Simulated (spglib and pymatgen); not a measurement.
Film: Sm3GaCo3, Cmcm (No. 63), a = 4.1573 Å, b = 10.1381 Å, c = 13.1050 Å, α = β = γ = 90.00°.

Substrate: AlN, P6₃mc (No. 186), a = b = 3.1286 Å, c = 5.0170 Å, α = β = 90.00°, γ = 120.00°; face (100).

Problem. How well do low-index faces of Sm3GaCo3 match AlN (100)? Give a small common cell within about 3 % in length and 1 % in angle.

Solution. Several could match; the one computed here: lattice matching after Zur and McGill, cells up to 250 Å², about 3 % in length and 1 % in angle, strain as put on the film; geometry alone, chemistry at the interface ignored.

```json
[
 {"film face": "(100)", "film meshes": "none", "substrate meshes": "–", "area (Å²)": "–", "side 1 (Å)": "–", "side 2 (Å)": "–", "angle (°)": "–", "strain 1 (%)": "–", "strain 2 (%)": "–"},
 {"film face": "(010)", "film meshes": "4", "substrate meshes": "14", "area (Å²)": "219.7", "side 1 (Å)": "13.48", "side 2 (Å)": "16.30", "angle (°)": "89.3", "strain 1 (%)": "+2.9", "strain 2 (%)": "-2.0"},
 {"film face": "(001)", "film meshes": "3", "substrate meshes": "4", "area (Å²)": "62.8", "side 1 (Å)": "8.02", "side 2 (Å)": "8.02", "angle (°)": "77.4", "strain 1 (%)": "-0.2", "strain 2 (%)": "-0.2"},
 {"film face": "(110)", "film meshes": "3", "substrate meshes": "14", "area (Å²)": "219.7", "side 1 (Å)": "13.48", "side 2 (Å)": "16.30", "angle (°)": "89.3", "strain 1 (%)": "+2.9", "strain 2 (%)": "-0.8"}
]
```

AlN: The structure is the DFT-relaxed one (GGA, GGA+U or r2SCAN) of Materials Project entry mp-661.

Coordinates from mp-1105102 of the Materials Project (computed, not measured). (spglib and pymatgen; tolerance 0.01 Å.)
